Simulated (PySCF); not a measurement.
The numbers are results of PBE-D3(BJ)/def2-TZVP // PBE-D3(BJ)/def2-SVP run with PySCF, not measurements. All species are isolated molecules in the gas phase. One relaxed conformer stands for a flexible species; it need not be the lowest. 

Reference species: [Zr(Br)4] (neutral, multiplicity 1).

* **HOMO–LUMO gap**: 4.03 eV
* **mean distance from the central atom to its bonded neighbours**: 2.482 Å
* **HOMO**: -7.66 eV
* **coordination number**: 4

After one change: the HOMO–LUMO gap decreases by 0.66 eV; the mean distance from the central atom to its bonded neighbours goes up by 0.014 Å; the HOMO rises by 2.03 eV; the coordination number rises by 2.

### Question
Name the change that produced these shifts. The new species is one of these.
A) [Zr(N(CH3)2)(Br)3]
B) [Zr(N(CH3)2)3(Br)]
C) [Zr(N(CH3)2)2(Br)2]

### Answer
C, [Zr(N(CH3)2)2(Br)2]
